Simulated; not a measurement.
## The gap of NaGeCl3 (cubic perovskite) (Pm-3m): a ladder of methods and an error budget

The study climbs from cheap functionals to G0W0 on NaGeCl3 (cubic perovskite) (Pm-3m) and then asks what each convergence step is worth.

Program: an electronic-structure code. Level of theory: density functionals, hybrids, G0W0, plane waves, PAW. Results are calculated unless marked as measured.

Most raw output is cut from this account.

In doubt: masses and optical values from hybrid runs of this build are listed as unsure, which bears on the screening that GW takes from such a start.

**1. Starting point**

Symmetry: Pm-3m, No. 221, cubic system. The conventional cell has a = 3.528 Å, b = 3.528 Å, c = 3.528 Å, α = 90.00°, β = 90.00°, γ = 90.00°. Nearest to Na lie 12 Cl at 2.49 Å. Nearest to Ge lie 6 Cl at 1.76 Å. Cl has 2 Ge at 1.76 Å and 4 Na at 2.49 Å nearest. It derives from NaGeF3. Farther neighbours and most contacts between anions are not listed.

The start is a generated structure, not a measured one. The default PAW set here is soft_2. Its files were made with PBE.

**2. Relaxing the structure**

A relaxation at this level of theory: leftover forces would pass straight into the levels.

This step: DFT, PBEsol, plane waves, PAW.

Input file input.yaml:

```yaml
crystal:
  lattice:
    - [3.5277472845, 0.0, 0.0]
    - [0.0, 3.5277472845, 0.0]
    - [0.0, 0.0, 3.5277472845]
  atoms:
    - { symbol: Na, position: [0.0, 0.0, 0.0] }
    - { symbol: Ge, position: [0.5, 0.5, 0.5] }
    - { symbol: Cl, position: [0.5, 0.5, 0.0] }
    - { symbol: Cl, position: [0.5, 0.0, 0.5] }
    - { symbol: Cl, position: [0.0, 0.5, 0.5] }
kpoints:
  mp_grid: { grid: [6, 6, 6] }
hamiltonian:
  xc: pbesol
scf:
  occupations: { method: fermi_dirac, width: 0.02 }
relax:
  f_tol: 0.01
  max_steps: 100
  cell: {}
```

Started as:

```sh
$ dft run input.yaml --threads 4 --pin off --max-ram 17510MiB --backend cpu --events-out ev --progress --plain --runs-dir out
```

Wall time 14 s (4 threads of Arm Neoverse V1, shared host); peak memory 0.47 GiB; 51 s of CPU time.

The steps of the relaxation:

```
step  energy less that of the first step (eV)  largest force component (eV/Å)  pressure (GPa)  volume (Å³)
   1                                   0.0000                          0.0000          345.60        43.90
   2                                 -11.6008                          0.0000          219.07        50.64
   3                                 -19.6676                          0.0000          137.97        58.04
   4                                 -25.2877                          0.0000           84.14        66.34
   5                                 -28.9419                          0.0000           48.09        75.39
   6                                 -31.0241                          0.0000           21.27        85.23
   7                                 -31.6608                          0.0000            0.41        95.05
   8                                 -31.6609                          0.0000           -0.03        95.26
  9*                                 -33.4397                          0.0000           20.40        95.26
  10                                 -34.4687                          0.0000           11.83       105.68
  11                                 -35.0881                          0.0000            5.30       117.63
  12                                 -35.3101                          0.0000            1.07       129.48
  13                                 -35.3219                          0.0000           -0.08       133.54
  14                                 -35.3220                          0.0000            0.00       133.25
 15*                                 -35.3514                          0.0000            0.44       133.25
  16                                 -35.3538                          0.0000            0.06       134.86
  17                                 -35.3539                          0.0000            0.00       135.14
 18*                                 -35.3540                          0.0000            0.00       135.14
```

Relaxation steps marked * repeat the geometry before them on a plane-wave basis chosen anew for their cell, so energy and pressure can jump there.

The run keeps the 48 symmetry operations that it works with, so distortions that break them were not tested.

| cell as run | before | after | change |
| --- | --- | --- | --- |
| a (Å) | 3.528 | 5.132 | +45.5 % |
| b (Å) | 3.528 | 5.132 | +45.5 % |
| c (Å) | 3.528 | 5.132 | +45.5 % |
| volume (Å³/atom) | 8.78 | 27.03 | +207.8 % |

The relaxed structure:

```xyz
5
Lattice="5.1317 0.0000 0.0000 0.0000 5.1317 0.0000 0.0000 0.0000 5.1317" Properties=species:S:1:pos:R:3 pbc="T T T"
Na    0.0000    0.0000    0.0000
Ge    2.5658    2.5658    2.5658
Cl    2.5658    2.5658    0.0000
Cl    2.5658    0.0000    2.5658
Cl    0.0000    2.5658    2.5658
```

**3. PBEsol bands**

The cheap functional maps the bands first; the places of the edges decide which points the dearer methods must see.

Input file input.yaml:

```yaml
crystal:
  lattice:
    - [5.1316507273, 0.0, 0.0]
    - [0.0, 5.1316507273, 0.0]
    - [0.0, 0.0, 5.1316507273]
  atoms:
    - { symbol: Na, position: [0.0, 0.0, 0.0] }
    - { symbol: Ge, position: [0.5, 0.5, 0.5] }
    - { symbol: Cl, position: [0.5, 0.5, 0.0] }
    - { symbol: Cl, position: [0.5, 0.0, 0.5] }
    - { symbol: Cl, position: [0.0, 0.5, 0.5] }
kpoints:
  mp_grid: { grid: [4, 4, 4] }
  band_path:
    path:
      - [[0.0, 0.0, 0.0], [0.0, 0.5, 0.0], [0.5, 0.5, 0.0], [0.0, 0.0, 0.0], [0.5, 0.5, 0.5], [0.0, 0.5, 0.0]]
      - [[0.5, 0.5, 0.5], [0.5, 0.5, 0.0]]
    npoints: 10
hamiltonian:
  xc: pbesol
scf:
  occupations: { method: fermi_dirac, width: 0.02 }
  n_extra_bands: 5
output:
  eigenvalues: true
  forces: true
  stress: true
  write_density: true
  write_potential: true
  elf: true
  volumetric_format: npy
```

The job ended after 2.2 s (4 threads; peak memory 0.43 GiB; 8 s of CPU time).

This step gave:

```
pressure             : 0.2978 GPa
filled bands         : 22
gap                  : 0.3509 eV
valence top at       : R
conduction bottom at : R
least direct gap     : 0.3509 eV
```

The gap is direct, at (0.500, 0.500, 0.500).

Electronic bands along the path, in eV, zero at the top of the highest nominally filled band:

```
    point  band 19  band 20  band 21  band 22  band 23  band 24  band 25  band 26
        Γ    -3.84    -3.76    -3.76    -3.76     0.86     4.92     4.92     4.92
  halfway    -3.93    -3.79    -3.79    -3.56     1.50     3.50     4.43     4.84
        X    -4.01    -3.78    -3.78    -2.51     1.42     2.68     3.29     4.89
  halfway    -3.98    -3.94    -3.50    -2.17     1.21     2.81     3.04     3.93
        M    -4.19    -4.19    -3.20    -1.22     0.96     0.96     3.01     4.33
  halfway    -3.96    -3.92    -3.56    -3.25     2.00     3.10     3.35     4.52
        Γ    -3.84    -3.76    -3.76    -3.76     0.86     4.92     4.92     4.92
  halfway    -3.57    -3.57    -3.53    -3.05     2.28     2.82     2.82     3.23
        R    -3.19    -3.19    -3.19     0.00     0.35     0.35     0.35     1.83
  halfway    -3.66    -3.55    -3.42    -1.93     0.94     2.57     2.60     2.98
        X    -4.01    -3.78    -3.78    -2.51     1.42     2.68     3.29     4.89
jump to R    -3.19    -3.19    -3.19     0.00     0.35     0.35     0.35     1.83
  halfway    -3.55    -3.55    -3.19    -1.01     0.66     0.66     2.30     2.68
        M    -4.19    -4.19    -3.20    -1.22     0.96     0.96     3.01     4.33
```

Electrostatic potential energy in the ac plane at fractional y = 0.500, with atoms of Ge and Cl within 0.2 Å of it. With pseudopotentials it is smooth inside the atoms' cores, unlike the true potential.

Values in eV, 14 rows by 14 columns, each cell a mean:
```
  8   8   8   7   2 -21 -45 -47 -37  -8   6   8   8   8
  8   8   8   8   5  -4 -22 -27 -14   1   7   8   8   8
  8   8   8   8   7   4   0  -2   2   5   7   8   8   8
  5   6   7   7   6   3   0   0   2   5   6   7   7   6
-12  -4   4   5   3  -4 -14 -16 -10   0   5   5   1  -8
-41 -28  -4   3  -2 -18 -31 -33 -26 -10   2   2 -14 -37
-48 -42 -13   1  -6 -26 -39 -44 -33 -16   0  -2 -27 -47
-47 -37  -9   2  -4 -23 -36 -39 -31 -14   0   0 -22 -45
-26 -14   1   4   1 -10 -23 -26 -18  -4   3   4  -4 -21
  1   4   6   6   5   1  -4  -6  -2   3   6   7   5   2
  7   8   8   8   6   4   2   1   3   5   7   8   8   7
  8   8   8   8   6   1  -9 -13  -4   4   7   8   8   8
  8   8   8   8   4 -14 -37 -42 -28  -4   6   8   8   8
  8   8   8   7   1 -26 -47 -48 -41 -12   5   8   8   8
```
Columns run along a (5.1 Å; values clipped at the 3rd and 97th percentile), rows up along c (5.1 Å). Atoms in or near the plane, at fractional coordinates: Ge at (0.50, 0.50), Cl at (0.50, 0.00), Cl at (0.00, 0.50).

Valence density in the ac plane at fractional y = 0.500, with atoms of Ge and Cl within 0.2 Å of it. It is the smooth field of the valence electrons, not physical close to the nuclei.

Values in e/Å³, 14 rows by 14 columns, each cell a mean:
```
 0  0  0  0  0  1  1  1  2  1  0  0  0  0
 0  0  0  0  0  1  1  1  1  0  0  0  0  0
 0  0  0  0  0  0  1  1  0  0  0  0  0  0
 0  0  0  0  0  0  0  0  0  0  0  0  0  0
 1  1  0  0  0  0  1  1  0  0  0  0  0  1
 2  1  1  0  0  1  5  8  2  0  0  0  1  2
 0  2  1  0  0  2 20 39  8  1  0  1  1  1
 1  2  1  0  0  1 11 20  5  1  0  1  1  1
 1  1  0  0  0  1  1  2  1  0  0  0  1  1
 1  0  0  0  0  0  0  0  0  0  0  0  0  0
 0  0  0  0  0  0  0  0  0  0  0  0  0  0
 0  0  0  0  0  0  1  1  1  0  0  0  0  0
 0  0  0  0  0  1  2  2  1  1  0  0  0  0
 0  0  0  0  1  1  1  0  2  1  0  0  0  0
```
Columns run along a (5.1 Å), rows up along c (5.1 Å). Atoms in or near the plane, at fractional coordinates: Ge at (0.50, 0.50), Cl at (0.50, 0.00), Cl at (0.00, 0.50).

**4. PBEsol+SOC**

Spin-orbit coupling can split or shift the edges; a non-collinear run measures by how much.

This step: DFT, PBEsol with spin-orbit coupling, plane waves, PAW.

input.yaml, the sections that differ from step 3:

```yaml
kpoints:
  mp_grid: { grid: [4, 4, 4] }
  band_path:
    path: [[0.0, 0.0, 0.0], [0.0, 0.5, 0.0], [0.5, 0.5, 0.0], [0.5, 0.5, 0.5]]
    npoints: 1
scf:
  occupations: { method: fermi_dirac, width: 0.02 }
  n_extra_bands: 10
magnetization:
  noncollinear: true
  spin_orbit: true
output:
  eigenvalues: true
  forces: true
  stress: true
# crystal, hamiltonian: as in step 3
```

Wall time 7.3 s (4 threads); peak memory 0.82 GiB; 27 s of CPU time.

This step gave:

```
pressure             : 0.2940 GPa
gap                  : 0.2014 eV
valence top at       : R
conduction bottom at : R
least direct gap     : 0.2014 eV
```

The gap stands −0.15 eV against PBEsol.

**5. r2SCAN**

r2SCAN sits between gradient functionals and hybrids in what it does to gaps, at little more than semilocal cost.

This step: DFT, r2SCAN, plane waves, PAW.

input.yaml, the sections that differ from step 4:

```yaml
hamiltonian:
  xc: r2scan
scf:
  occupations: { method: fixed }
  n_extra_bands: 5
output:
  eigenvalues: true
  forces: true
  stress: true
  write_density: true
  write_potential: true
  elf: true
  volumetric_format: npy
# crystal, kpoints: as in step 4
# magnetization: removed
```

Wall time 2.8 s (4 threads); peak memory 0.69 GiB; 10 s of CPU time.

This step gave:

- pressure: 1.089 GPa
- gap: 0.5493 eV
- valence top at: R
- conduction bottom at: R
- least direct gap: 0.5493 eV

The gap stands +0.20 eV against PBEsol.

**6. HSE06**

HSE06 mixes in a quarter of exact exchange at short range. Exchange couples all pairs of k points, which makes a full band path dear, so levels are read on the mesh and at chosen points.

This step: DFT, HSE06, plane waves, PAW.

input.yaml, as its differences from that of step 5:

```diff
@@ -17,3 +17,3 @@
 hamiltonian:
-  xc: r2scan
+  xc: hse06
 scf:
@@ -23,4 +23,2 @@
   eigenvalues: true
-  forces: true
-  stress: true
   write_density: true
```

The job ended after 38 s (4 threads; peak memory 2.4 GiB; 2.4 min of CPU time).

This step gave:

| Item | Value |
| --- | --- |
| gap | 0.9517 eV |
| valence top at | R |
| conduction bottom at | R |
| least direct gap | 0.9517 eV |

The gap stands +0.60 eV against PBEsol.

**7. G0W0, 4×4×4 mesh, 102 empty bands, screening to 48 eV**

Now the one-shot GW correction: screening in the RPA, then the self-energy of the levels asked for.

This step: G0W0 on PBEsol, plane waves, PAW.

Input file input.yaml:

```yaml
crystal:
  lattice:
    - [5.1316507273, 0.0, 0.0]
    - [0.0, 5.1316507273, 0.0]
    - [0.0, 0.0, 5.1316507273]
  atoms:
    - { symbol: Na, position: [0.0, 0.0, 0.0] }
    - { symbol: Ge, position: [0.5, 0.5, 0.5] }
    - { symbol: Cl, position: [0.5, 0.5, 0.0] }
    - { symbol: Cl, position: [0.5, 0.0, 0.5] }
    - { symbol: Cl, position: [0.0, 0.5, 0.5] }
kpoints:
  mp_grid: { grid: [4, 4, 4] }
hamiltonian:
  xc: pbesol
scf:
  occupations: { method: fixed }
gw:
  n_empty_bands: 102
  ecut_chi: 48
  qp_bands: [v2, c2]
  qp_kpoints: band_edges
  screening: { model: contour_deformation }
```

Run time: 15 s. Hardware: 4 threads; peak memory 0.52 GiB; 55 s of CPU time.

This step gave:

- bands summed: 124
- RPA ε∞ on this mesh (eigenvalues): 80.29, 80.29, 80.29
- plane waves in the screening matrix: 93
- G0W0 gap on the mesh: 0.6238 eV
- k of the valence top: -0.5, -0.5, -0.5
- k of the conduction bottom: -0.5, -0.5, -0.5
- starting gap on the mesh: 0.3509 eV
- least direct G0W0 gap on the computed points: 0.6238 eV

The gap on the mesh goes from 0.35 eV to 0.62 eV, a correction of +0.27 eV. Between the two edge states, bare exchange in place of the xc potential would open the gap by 4.86 eV, and correlation takes back 4.59 eV.

**8. G0W0, 4×4×4 mesh, 403 empty bands, screening to 120 eV**

Another rung: the empty bands reach about as high as the screening cutoff, so the two stay in balance.

input.yaml, as its differences from that of step 7:

```diff
@@ -18,4 +18,4 @@
 gw:
-  n_empty_bands: 102
-  ecut_chi: 48
+  n_empty_bands: 403
+  ecut_chi: 120.0
   qp_bands: [v2, c2]
```

Wall time 2.2 min (4 threads); peak memory 1.6 GiB; 8.6 min of CPU time.

This step gave:

```yaml
bands_summed: 425
rpa_eps_infinity_on_this_mesh_eigenvalues: 79.08, 79.08, 79.08
plane_waves_in_the_screening_matrix: 437
q_points_in_the_mesh: 64
g0w0_gap_on_the_mesh: 0.9025 eV
k_of_the_valence_top: -0.5, -0.5, -0.5
k_of_the_conduction_bottom: -0.5, -0.5, -0.5
starting_gap_on_the_mesh: 0.3509 eV
z_at_the_valence_top: 0.7100
z_at_the_conduction_bottom: 0.7207
least_direct_g0w0_gap_on_the_computed_points: 0.9025 eV
```

Against the run with 4×4×4 mesh, 102 empty bands, screening to 48 eV, the gap moves by +0.28 eV.

Limits: finite bands, cutoff and mesh; mesh may overstate the screening; no spin-orbit coupling; coarse k mesh. v1 is the top filled band, c1 the lowest empty one. The levels before and after the correction (eV, zero at the valence-band top of each column):

|  | conduction bottom | valence top |
| --- | --- | --- |
| Kohn-Sham | 0.35 | 0.00 |
| G0W0 | 0.90 | 0.00 |

```csv
,level,occupation,energy (eV)
Kohn-Sham,(-0.5 -0.5 -0.5) v2,2,-3.189
Kohn-Sham,(-0.5 -0.5 -0.5) v1,2,0.000
Kohn-Sham,(-0.5 -0.5 -0.5) c1-c2,0,0.351
G0W0,(-0.5 -0.5 -0.5) v2,2,-3.748
G0W0,(-0.5 -0.5 -0.5) v1,2,0.000
G0W0,(-0.5 -0.5 -0.5) c1-c2,0,0.903
```

How the two edges are built up, in eV (the quasiparticle level is the starting level plus Σx plus Σc less Vxc):

```
      run               edge  start      Σx     Σc     Vxc     Z    QP
124 bands        valence top   4.56  -19.09   1.09  -18.36  0.72  4.91
124 bands  conduction bottom   4.91   -8.82  -3.50  -12.95  0.72  5.54
425 bands        valence top   4.56  -19.09   0.51  -18.36  0.71  4.34
425 bands  conduction bottom   4.91   -8.82  -3.80  -12.95  0.72  5.24
```

**9. G0W0@HSE06, 4×4×4 mesh, 187 empty bands, screening to 72 eV**

The same correction from a different start measures what one shot leaves open. Bands and cutoff are not those of the step before, so part of the change comes from them.

This step: G0W0 on HSE06, plane waves, PAW.

input.yaml, as its differences from that of step 8:

```diff
@@ -14,3 +14,3 @@
 hamiltonian:
-  xc: pbesol
+  xc: hse06
 scf:
@@ -18,4 +18,4 @@
 gw:
-  n_empty_bands: 403
-  ecut_chi: 120.0
+  n_empty_bands: 187
+  ecut_chi: 72
   qp_bands: [v2, c2]
```

Elapsed: 2.2 min, on 4 threads; peak memory 2.4 GiB; 7.6 min of CPU time.

Numbers from this step:

```yaml
bands_summed: 209
rpa_eps_infinity_on_this_mesh_eigenvalues: 10.40, 10.40, 10.40
plane_waves_in_the_screening_matrix: 179
g0w0_gap_on_the_mesh: 1.154 eV
k_of_the_valence_top: -0.5, -0.5, -0.5
k_of_the_conduction_bottom: -0.5, -0.5, -0.5
starting_gap_on_the_mesh: 0.9517 eV
least_direct_g0w0_gap_on_the_computed_points: 1.154 eV
```

Against the run with 4×4×4 mesh, 403 empty bands, screening to 120 eV on PBEsol, the gap moves by +0.25 eV, while the start moved by +0.60 eV.

**10. The ladder**

Times are wall times on 4 threads of Arm Neoverse V1, shared host, good to a factor of about two. G0W0 rows are gaps on the mesh, lowered by the amount that the mesh misses the start's edges, a rough step that assumes the same correction there.

```csv
level,gap (eV),least direct gap (eV),time
PBEsol,0.35,0.35,2.2 s
PBEsol+SOC,0.20,0.20,7.3 s
r2SCAN,0.55,0.55,2.8 s
HSE06,0.95,0.95,38 s
G0W0@PBEsol (102 empty bands),0.62,-,15 s
G0W0@PBEsol (403 empty bands),0.90,-,2.2 min
G0W0@HSE06 (187 empty bands),1.15,-,2.2 min
```

**11. Adding up the best estimate**

| term | eV | running total (eV) |
| --- | --- | --- |
| G0W0 on the mesh, top rung | 0.903 | 0.903 |
| to the limit, by a line in one over the bands through the two top rungs | +0.115 | 1.017 |
| spin-orbit change, from PBEsol | −0.149 | 0.868 |

**12. What came out**

```yaml
pbesol_gap: 0.35 eV, direct
hse06: 0.95 eV
g0w0_top_rung_on_the_mesh: 0.90 eV
best_estimate_g0w0_pbesol_with_spin_orbit_change: 0.87 eV
gw_settings_of_the_top_rung: 4×4×4 mesh, 403 empty bands, screening to 120 eV
known_limits: one-shot GW, static lattice; one k mesh, untested; mesh may overstate the screening; coarse k mesh
```

In words: The best estimate for G0W0@PBEsol is 0.87 eV, direct on the mesh, against 0.20 eV at the start (both with spin-orbit coupling). The limit rests on the two highest rungs, unchecked by another pair. Among the functionals HSE06 comes nearest: −0.07 eV from the estimate without its spin-orbit term (1.02 eV). All runs took 5.8 min, 81 % of it in G0W0. The 4×4×4 mesh is coarse for this cell (its supercell is 21 Å along the shortest edge). The RPA ε∞ on it, from the PBEsol start, is 79.08; such meshes misread the long-range screening, most where the gap is narrow. This is the ideal cubic cell; many perovskites, halides above all, are cubic only on average, and local tilts or off-centring can widen the gap. The RPA ε∞ on this mesh reaches over 25; with a narrow direct gap a coarse mesh can overstate it, and the correction is then too small.

[Paths, hosts, dates, memory and timing lines, banners, echoed tables and standing remarks are left out of the program output.]

[Logs are printed without paths, hosts, clocks, repeated set-up lines and the standing remarks that a program may print on its own settings, such as how far it seeks lower states.]

[Runs of the session that timed out or met a known fault of the program may be left out.]

[Cells called generated may have been cut or substituted from an entry of the Crystallography Open Database or the Materials Project.]

[Hosts, paths, dates, database ids (printed as entryN), source tags and the programs' standing remarks are cut or masked in the printed files.]
